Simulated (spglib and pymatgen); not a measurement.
```cif
data_CoGa5Tb
_chemical_formula_sum 'Tb1 Ga5 Co1'
_space_group_name_H-M_alt 'P4/mmm'
_space_group_IT_number 123
_space_group_name_Hall '-P 4 2'
_cell_length_a 4.17683
_cell_length_b 4.17683
_cell_length_c 6.77822
_cell_angle_alpha 90.000
_cell_angle_beta 90.000
_cell_angle_gamma 90.000
loop_
_atom_site_label
_atom_site_type_symbol
_atom_site_symmetry_multiplicity
_atom_site_Wyckoff_symbol
_atom_site_fract_x
_atom_site_fract_y
_atom_site_fract_z
_atom_site_occupancy
Tb1 Tb 1 a 0.00000 0.00000 0.00000 1
Ga1 Ga 4 i 0.00000 0.50000 0.31226 1
Ga2 Ga 1 c 0.50000 0.50000 0.00000 1
Co1 Co 1 b 0.00000 0.00000 0.50000 1
```

Task: Describe the stacking of atomic layers parallel to (110) and the surface mesh of an ideal cut.

Result: Surface mesh 5.907 Å × 6.778 Å, angle 90.0°, area 40.04 Å². The stacking repeats (up to a lateral shift) every 2.953 Å. Layers (atoms within 0.1 Å grouped), per mesh:

| layer | height (Å) | atoms | gap to next (Å) |
|---|---|---|---|
| 1 | 0.00 | Ga4 | 1.48 |
| 2 | 1.48 | Co Ga Tb | 1.48 |

Structure: Materials Project mp-1025288, relaxed with DFT. (spglib and pymatgen; tolerance 0.01 Å.)
